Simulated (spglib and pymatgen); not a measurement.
Simulated powder pattern, Co Kα, λ = 1.79026 Å (kinematic, ideal powder, no thermal factors, no anomalous dispersion; the 14 strongest lines at most, above 1 %, up to 2θ = 90°):

```csv
2θ (°),I/Imax (%)
11.86,48
12.25,100
14.62,52
23.74,38
38.06,45
38.71,100
40.11,42
46.02,37
48.04,61
49.73,32
54.22,32
55.74,46
61.65,39
62.18,72
```

Q: Pick the candidate that matches the pattern.
A) K2MnS2, Ibam (No. 72), a = 6.8728 Å, b = 12.6530 Å, c = 6.2685 Å, α = β = γ = 90.00°
B) KCr5S8, C2/m (No. 12), a = 17.9809 Å, b = 3.4935 Å, c = 8.7044 Å, α = γ = 90.00°, β = 105.45°
C) CrAgS2, R3m, hexagonal axes (No. 160), a = b = 3.5297 Å, c = 20.3490 Å, α = β = 90.00°, γ = 120.00°
D) KIn5S8, C2/m (No. 12), a = 19.0991 Å, b = 3.8784 Å, c = 9.3026 Å, α = γ = 90.00°, β = 103.21°

A: B, KCr5S8, C2/m (No. 12), a = 17.9809 Å, b = 3.4935 Å, c = 8.7044 Å, α = γ = 90.00°, β = 105.45°

Other candidates: K2MnS2, DFT-relaxed, Materials Project mp-8713; KIn5S8, DFT-relaxed, Materials Project mp-22199; CrAgS2, DFT-relaxed, Materials Project mp-4182.

The structure is the DFT-relaxed one (GGA, GGA+U or r2SCAN) of Materials Project entry mp-12178. (spglib and pymatgen; tolerance 0.01 Å.)
